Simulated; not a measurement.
## What each level gives and costs: YAgS₂ (P1, 4 atoms in the cell)

```
YAgS2
1.0
    1.98446     1.14573     6.93945
   -1.98446     1.14573     6.93945
    0.00000    -2.29146     6.93945
Y Ag S
1 1 2
Cartesian
 -0.00758  -0.00722  20.80951
  0.02000  -0.02356   3.11427
  0.01233   0.02618   5.48883
 -0.02474   0.00460  15.53433
```

Program: an electronic-structure code, default PAW files made with PBE; each row names its functional.

Base settings: basis.ecutwfc = 420 eV; kpoints.mp_grid.grid = 4 4 4; hamiltonian.xc = hse06; hamiltonian.pseudopotentials = {kind: paw} (the program's default PAW files); scf.occupations.method = fixed.

Differences are taken from HSE06, a reference of convenience: it is no measurement, and no ranking of the functionals follows.

Core times come from one kind of shared machine and are given to one figure; runs under 30 s give none.

The starting cell comes from a database of computed structures (which also holds hypothetical and non-ambient phases and stackings), without a prior relaxation at this level. Its atoms were displaced at random from the sites of space group no. 160. The program's pressure includes its estimate of the finite-basis (Pulay) stress.

```
level   gap on the mesh less reference (eV)  pressure less reference (GPa)  largest difference in the force on any atom (eV/Å)  core time / reference (rough)
------  -----------------------------------  -----------------------------  --------------------------------------------------  -----------------------------
PBEsol                               -1.082                          -2.76                                               0.273                              –
PBE0                                  0.701                          -0.05                                               0.005                            0.7
HSE06                                 0.000                           0.00                                               0.000                              1
```

PBEsol ran in under 30 s, against roughly 300 s for HSE06.

Keys are those of the program.
